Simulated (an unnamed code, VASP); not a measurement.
# SrO: VASP beside the unnamed code, part 2 of 2

Aim: how closely do two programs agree when they are given the same cell, functional and k mesh?

VASP 6.6.1 and the unnamed code.

So far. Step 2 (unnamed code: single point, PBE): The run ends at a pressure of 0.60 GPa. Step 3 (VASP: single point, PBE): The run ends at a pressure of -0.38 GPa.

The database entry behind the starting cell differs from later determinations by our own check (about 0.5 % short), so it need not match the best structure at ambient conditions.

**5. VASP: single point, r2SCAN**

Level of this step: r2SCAN; plane waves and PAW (Sr_sv_GW, O_GW) (VASP).

A single point gives forces, pressure and levels at one fixed geometry, so differences don't come from the geometry; what else differs is listed under the comparison.

INCAR

```
SYSTEM = SrO
PREC = Accurate
ENCUT = 460
EDIFF = 1E-06
NELM = 100
ISMEAR = 0
SIGMA = 0.05
LREAL = .FALSE.
ALGO = Normal
METAGGA = R2SCAN
LASPH = .TRUE.
NBANDS = 14
LWAVE = .FALSE.
LCHARG = .FALSE.
KPAR = 8
```

POSCAR

```
SrO
1.0
    0.0000000000      2.5917105635      2.5917105635
    2.5917105635      0.0000000000      2.5917105635
    2.5917105635      2.5917105635      0.0000000000
Sr O
1 1
Direct
    0.5000000000      0.5000000000      0.5000000000
    0.0000000000      0.0000000000      0.0000000000
```

KPOINTS

```
Automatic mesh
0
Gamma
4 4 4
0 0 0
```

PAW data sets: Sr_sv_GW and O_GW (PBE family, release 64).

On the command line:

```console
$ mpirun -np 8 vasp_std
```

Numbers of over 12 decimals in the logs are rounded to 6 here.

Log:

```text
[banner, memory and clock lines left out]
running    8 mpi-ranks, on    1 nodes
[...]
[... a notice as in an earlier step ...]

|                                                                             |
|               ----> ADVICE to this user running VASP <----                  |
|                                                                             |
|     You enforced a specific xc type in the INCAR file but a different       |
|     [... a line on the potential file left out ...]
|     I HOPE YOU KNOW WHAT YOU ARE DOING!                                     |
|                                                                             |

 LDA part: xc-table for (None), standard interpolation
 POSCAR, INCAR and KPOINTS ok, starting setup
[...]
entering main loop
       N       E                     dE             d eps       ncg     rms          rms(c)
DAV:   1     0.821184893366E+02    0.82118E+02   -0.76602E+03   224   0.999E+02
DAV:   2    -0.375166045972E+02   -0.11964E+03   -0.10536E+03   308   0.312E+02
DAV:   3    -0.427286817975E+02   -0.52121E+01   -0.51741E+01   314   0.559E+01
DAV:   4    -0.428040426533E+02   -0.75361E-01   -0.75358E-01   274   0.662E+00
[...]
DAV:  14    -0.318082868666E+02    0.14344E-03   -0.22967E-04   342   0.180E-01    0.333E-02
DAV:  15    -0.318082764090E+02    0.10458E-04   -0.25357E-05   304   0.585E-02    0.191E-02
DAV:  16    -0.318082760990E+02    0.30997E-06   -0.31481E-06   224   0.200E-02
   1 F= -.31808276E+02 E0= -.31808276E+02  d E =-.353018E-13
```

OUTCAR, selected parts (step 5):

```text
  Total       -0.5055977     -0.5055977     -0.5055977      0.0000000      0.0000000     -0.0000000
  in kB      -23.2662397    -23.2662397    -23.2662397      0.0000000      0.0000000     -0.0000000
  external PRESSURE =     -23.2662397 kB  Pullay stress =       0.0000000 kB

 POSITION                                       TOTAL-FORCE (eV/Angst)
 -----------------------------------------------------------------------------------
      2.59171      2.59171      2.59171         0.000000      0.000000      0.000000
      0.00000      0.00000      0.00000        -0.000000     -0.000000     -0.000000
 -----------------------------------------------------------------------------------
    total drift:                                0.000000      0.000000      0.000000

  FREE ENERGIE OF THE ION-ELECTRON SYSTEM (eV)
  ---------------------------------------------------
  free  energy   TOTEN  =       -31.8082760990 eV

  energy  without entropy=      -31.8082760990  energy(sigma->0) =      -31.80827610

[... 2 parts as in an earlier step ...]

[... 1 further part left out ...]
[key lines of the parts left out:]
E-fermi :   2.9522
```

The run ends at a pressure of -2.33 GPa.

**6. The unnamed code: single point, r2SCAN**

The same cell, functional, mesh and smearing now go to the unnamed code, which takes its cutoff from its data sets.

input.yaml

```yaml
crystal:
  lattice:
    - [0.0, 2.5917105635, 2.5917105635]
    - [2.5917105635, 0.0, 2.5917105635]
    - [2.5917105635, 2.5917105635, 0.0]
  atoms:
    - { symbol: Sr, position: [0.5, 0.5, 0.5] }
    - { symbol: O, position: [0.0, 0.0, 0.0] }
hamiltonian:
  xc: r2scan
  pseudopotentials: { kind: paw }
kpoints:
  mp_grid: { grid: [4, 4, 4] }
scf:
  occupations: { method: gaussian, width: 0.05 }
  n_extra_bands: 4
output:
  forces: true
  stress: true
  eigenvalues: true
```

On the command line:

```console
$ dft run input.yaml --threads 2 --pin off --max-ram 4608MiB --backend cpu --events-out ev --progress --plain --runs-dir out
```

Log:

```text
[...]
Crystal: 2 atoms, lattice volume = 34.817 Å³
Basis set: ecut = 500 eV, 893 PW (Γ), exchange–correlation on 108×108×108 points (64 copies of the dense FFT grid, shifted against one another)
Bands: 12, of which v1, the nominal top of the filled ones, is band 8 counted from 1 (7 counted from 0)
Symmetry: 48 space group operations
[...]
k-points: 8 of 64
[...]
--- Band table (eV; the first three rows and the last of 8) ---
  k-point 0: bands = [... 4 lower, -7.1243, 7.3534, 7.3534, 7.3534, 11.8377, 14.1306, 14.1306, 14.1306]
  k-point 1: bands = [... 4 lower, -6.5259, 6.1580, 6.7794, 6.7794, 13.8326, 14.0586, 15.2508, 15.2508]
  k-point 2: bands = [... 4 lower, -6.1618, 5.3025, 6.2956, 6.2956, 14.3938, 16.1900, 16.7543, 16.7543]
  k-point 7: bands = [... 4 lower, -6.6897, 6.2924, 6.9276, 6.9276, 13.8654, 13.8654, 16.5540, 18.9631]
[key lines of the parts left out:]
SCF converged after 7 iterations
Free energy (F): -4127.051074 eV
Fermi energy:    9.253192 eV
P = ⅓ Tr σ = -1.2277 GPa (-12.277 kbar)
```

It took 1.5 s on 2 threads of Arm Neoverse N1, shared host; peak memory 0.33 GiB.

The run ends at a pressure of -1.23 GPa.

**7. Side by side**

What differs besides the data sets and the points named for the pairs above, as far as they apply: VASP keeps PBE cores, the unnamed code makes them for the functional; the cutoff is 500 eV in the unnamed code and 460 eV in VASP. Total energies have different zeros and are not compared.

The two programs side by side:

```tsv
quantity	unnamed code	VASP	difference
gap on the k mesh (eV)	3.800	3.801	-0.002
```

Not compared: the pressure (VASP's GW data sets at this cutoff don't carry it). A gap on the mesh is an upper bound, since the band edges may lie between its points.

**8. What the set-up changes**

Further runs change the set-up of one program: the unnamed code's method, potentials or start, or VASP's data sets, cutoff or form of LDA. The table gives the unnamed code less VASP for each quantity, since a change that brings one quantity closer may part another.

```tsv
run	gap on the k mesh (eV)
as above	-0.0015
cores kept as stored	8.0e-5
The unnamed code's all-electron LAPW method	-0.0030
The unnamed code's larger PAW set (cutoff 900 eV)	-0.0036
norm-conserving potentials (cutoff 1290 eV)	-0.0022
```

Wall times of the further runs, in the table's order: the unnamed code 1.4 s, the unnamed code 5.3 s, the unnamed code 2.6 s and the unnamed code 3.5 s, on 2 threads of Arm Neoverse N1, shared host.

**9. Results**

```
difference in gap on the k mesh (single point, PBE)    : 0.0024 eV
difference in gap on the k mesh (single point, r2SCAN) : -0.0015 eV
```

What this shows: The difference in gap on the k mesh is 0.0024 eV (single point, PBE), within the 0.08 eV picked in this series as the mark of a large difference. Single point, r2SCAN, cores kept as stored: the difference in gap on the k mesh goes from -0.0015 to 8.0e-5 eV. Single point, r2SCAN, the unnamed code's all-electron LAPW method: the difference in gap on the k mesh goes from -0.0015 to -0.0030 eV. Single point, r2SCAN, the unnamed code's larger PAW set (cutoff 900 eV): the difference in gap on the k mesh goes from -0.0015 to -0.0036 eV. Such differences can come from data sets, numerical settings and the points named under the comparisons, not from the functional's error against experiment.

[Lines on the potential files, build, host, timing and source positions are cut from VASP's logs without a mark.]

[Logs are printed without paths, hosts, clocks, repeated set-up lines and the standing remarks that a program may print on its own settings, such as how far it seeks lower states.]

[Hosts, paths, dates, database ids (printed as entryN), source tags and the programs' standing remarks are cut or masked in the printed files.]
